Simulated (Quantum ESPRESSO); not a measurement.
Cost against accuracy: ecutwfc for Tl3Zn (P1, 4 atoms in the cell)

```yaml
crystal:
  lattice:
    - [0.00000, 3.83113, 3.83113]
    - [3.83113, 0.00000, 3.83113]
    - [3.83113, 3.83113, 0.00000]
  atoms:
    - { symbol: Zn, position: [0.98533, 0.00651, 0.01704] }
    - { symbol: Tl, position: [0.50517, 0.49398, 0.49428] }
    - { symbol: Tl, position: [0.26091, 0.25195, 0.23616] }
    - { symbol: Tl, position: [0.74859, 0.74756, 0.75252] }
```

Computed with LDA (PZ), GBRV 1.5 ultrasoft (LDA) pseudopotentials (plane waves; Quantum ESPRESSO).

Base settings: ecutwfc = 50 Ry; ecutrho = 250 Ry; occupations = smearing; smearing = marzari-vanderbilt; degauss = 0.0036749 Ry; potentials = {Zn: zn_lda_v1.uspp.F.UPF, Tl: tl_lda_v1.2.uspp.F.UPF}; K_POINTS = automatic 4 4 4 0 0 0; conv_thr = 1e-10 Ry.

Misses are taken against the tightest run, 88 Ry (ecutrho: 250 Ry → 440 Ry), which need not be fully converged itself. The energy is the free energy per atom.

The count of work is k-points × plane waves × bands × iterations; it is no time, and leaves out set-up, grids and terms that scale otherwise. Core times come from one kind of shared machine and are given to one figure; runs under 30 s give none.

The starting cell comes from a database of computed structures (which also holds hypothetical and non-ambient phases and stackings), without a prior relaxation at this level. Its atoms were displaced at random from the sites of space group no. 225. In the base run, with a pressure of about -4 GPa the cell is away from its equilibrium volume at this level.

The runs (ecutwfc): 20 Ry (ecutrho: 250 Ry → 100 Ry) | 25 Ry (ecutrho: 250 Ry → 125 Ry) | 30 Ry (ecutrho: 250 Ry → 150 Ry) | 35 Ry (ecutrho: 250 Ry → 175 Ry) | 40 Ry (ecutrho: 250 Ry → 200 Ry) | 45 Ry (ecutrho: 250 Ry → 225 Ry) | 50 Ry | 57 Ry (ecutrho: 250 Ry → 285 Ry) | 65 Ry (ecutrho: 250 Ry → 325 Ry) | 75 Ry (ecutrho: 250 Ry → 375 Ry) | 88 Ry (ecutrho: 250 Ry → 440 Ry).

**Question.** What does the step from 25 Ry (ecutrho: 250 Ry → 125 Ry) to 75 Ry (ecutrho: 250 Ry → 375 Ry) buy?

**Answer.** It takes the miss in the energy from 1500 to 5.3 meV/atom, for 5.6 times the count of work and roughly 4 times the time.

| ecutwfc | energy less reference (meV/atom) | pressure less reference (GPa) | count of work / reference | core time / reference (rough) |
|---|---|---|---|---|
| 20 Ry (ecutrho: 250 Ry → 100 Ry) | 8392.63 | -210.13 | 0.11 | – |
| 25 Ry (ecutrho: 250 Ry → 125 Ry) | 1519.73 | -49.39 | 0.14 | 0.1 |
| 30 Ry (ecutrho: 250 Ry → 150 Ry) | 320.14 | -9.41 | 0.18 | 0.1 |
| 35 Ry (ecutrho: 250 Ry → 175 Ry) | 119.64 | -2.47 | 0.25 | 0.1 |
| 40 Ry (ecutrho: 250 Ry → 200 Ry) | 55.59 | -1.15 | 0.31 | 0.3 |
| 45 Ry (ecutrho: 250 Ry → 225 Ry) | 33.03 | -0.25 | 0.37 | 0.3 |
| 50 Ry | 28.20 | -0.08 | 0.43 | 0.4 |
| 57 Ry (ecutrho: 250 Ry → 285 Ry) | 18.74 | -0.30 | 0.52 | 0.4 |
| 65 Ry (ecutrho: 250 Ry → 325 Ry) | 8.88 | -0.08 | 0.63 | 0.5 |
| 75 Ry (ecutrho: 250 Ry → 375 Ry) | 5.30 | -0.04 | 0.79 | 0.6 |
| 88 Ry (ecutrho: 250 Ry → 440 Ry) | 0.00 | 0.00 | 1.0 | 1 |

The last two settings still differ by 5.3 meV/atom, so the table cannot show that the reference is converged.
